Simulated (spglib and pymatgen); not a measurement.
# YNiBC in P4/nmm

```cif
data_C2B2Ni2Y2
_chemical_formula_sum 'Y2 Ni2 B2 C2'
_space_group_name_H-M_alt 'P4/nmm :1'
_space_group_IT_number 129
_space_group_name_Hall 'P 4ab 2ab -1ab'
_cell_length_a 3.59005
_cell_length_b 3.59005
_cell_length_c 7.54355
_cell_angle_alpha 90.000
_cell_angle_beta 90.000
_cell_angle_gamma 90.000
loop_
_space_group_symop_operation_xyz
  'x, y, z'
  '-y+1/2, x+1/2, z'
  '-x, -y, z'
  'y+1/2, -x+1/2, z'
  'x+1/2, -y+1/2, -z'
  '-y, -x, -z'
  '-x+1/2, y+1/2, -z'
  'y, x, -z'
  '-x+1/2, -y+1/2, -z'
  'y, -x, -z'
  'x+1/2, y+1/2, -z'
  '-y, x, -z'
  '-x, y, z'
  'y+1/2, x+1/2, z'
  'x, -y, z'
  '-y+1/2, -x+1/2, z'
loop_
_atom_site_label
_atom_site_type_symbol
_atom_site_symmetry_multiplicity
_atom_site_Wyckoff_symbol
_atom_site_fract_x
_atom_site_fract_y
_atom_site_fract_z
_atom_site_occupancy
Y1 Y 2 c 0.00000 0.50000 0.16516 1
Ni1 Ni 2 b 0.50000 0.50000 0.50000 1
B1 B 2 c 0.50000 0.00000 0.35628 1
C1 C 2 c 0.50000 0.00000 0.15810 1
```

Q: Decompose the zone-centre vibrations into irreducible representations and say which are IR or Raman active.

A: Point group 4/mmm, 8 atoms in the primitive cell, 24 modes. Γ = 3A1g + B1g + 4Eg + 4A2u + 4Eu. Acoustic: A2u + Eu. IR active: 3A2u + 3Eu. Raman active: 3A1g + B1g + 4Eg. Silent: none. (Labels as in phonopy's character tables, standard setting.)

Structure: Materials Project mp-612670, relaxed with DFT. Worked out with spglib and pymatgen to 0.01 Å.
